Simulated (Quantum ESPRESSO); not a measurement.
Electric field gradients in Cs3SbBr6

```
Cs3Br6Sb
1.0
    0.00000     6.23034     6.23034
    6.23034     0.00000     6.23034
    6.23034     6.23034     0.00000
Cs Sb Br
3 1 6
Direct
  0.75000   0.75000   0.75000
  0.25000   0.25000   0.25000
  0.50000   0.50000   0.50000
  0.00000   0.00000   0.00000
  0.77375   0.22625   0.22625
  0.22625   0.77375   0.77375
  0.22625   0.77375   0.22625
  0.77375   0.22625   0.77375
  0.22625   0.22625   0.77375
  0.77375   0.77375   0.22625
```
The geometry is a computed Materials Project entry, not a measured one. It is Cs3SbBr6 in Fm-3m; whether this form has been observed was not checked. Stability against distortions was not tested.

Computed: field gradients by the PAW reconstruction of the field gradient on a scalar-relativistic PBE ground state (a modified build of Quantum ESPRESSO, JTH datasets), 20 Ha, k-mesh 3×3×3 through Γ.

```json
[
 {"site": "Cs1 (atoms 1, 2)", "site symmetry": "-43m", "Vzz (10²¹ V/m²)": "0", "η_Q": "–", "∣C_Q∣ (MHz)": "0 (¹³³Cs)"},
 {"site": "Cs2 (atom 3)", "site symmetry": "m-3m", "Vzz (10²¹ V/m²)": "0", "η_Q": "–", "∣C_Q∣ (MHz)": "0 (¹³³Cs)"},
 {"site": "Sb (atom 4)", "site symmetry": "m-3m", "Vzz (10²¹ V/m²)": "0", "η_Q": "–", "∣C_Q∣ (MHz)": "0 (¹²¹Sb)"},
 {"site": "Br (atoms 5, 6, 7, 8, 9, 10)", "site symmetry": "4mm", "Vzz (10²¹ V/m²)": "21.75", "η_Q": "0.00", "∣C_Q∣ (MHz)": "165 (⁷⁹Br)"}
]
```

Quadrupole moments taken as inputs (sizes, barn, from the tables of PySCF and pymatgen): ¹³³Cs 0.00343, ¹²¹Sb 0.543, ⁷⁹Br 0.313.

Convention: |Vzz| is the largest principal value, η_Q = (Vxx − Vyy)/Vzz, |C_Q| = |eQVzz/h|. Cores are frozen. Against all-electron runs on small test molecules, this scheme's |Vzz| missed by −5 % on Br.
